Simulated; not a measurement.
The gradient vanishes at this geometry of C3Ge3 (point group Cs).

```xyz
6

Ge    -0.1893     0.0054     1.8678
C      0.8796    -0.0053     0.0457
Ge     0.3315     1.7931    -0.4396
C     -0.9181     0.0058     0.1228
Ge     0.3092    -1.7990    -0.4314
C     -0.4130     0.0000    -1.1654
```
Charge 0, spin multiplicity 1.

Problem. Is this stationary point a minimum or a saddle point for PBE0-D3(BJ)/def2-TZVP, restricted as run? Give the evidence from the Hessian.

Solution. Minimum. Harmonic wavenumbers (cm⁻¹): 79, 110, 202, 274, 353, 458 (the lowest ones). The finite-difference Hessian keeps the D3 coordination weights fixed. Another start of this set ends 0.112 eV lower at this level (three-dimensional, 11 bonds (1 C with 2 neighbours, 1 C with 4 neighbours, 1 C with 5 neighbours, 2 Ge with 3 neighbours, 1 Ge with 5 neighbours); Cs). The multiplicity was held at 1; other spin states were not compared, and one may lie lower.
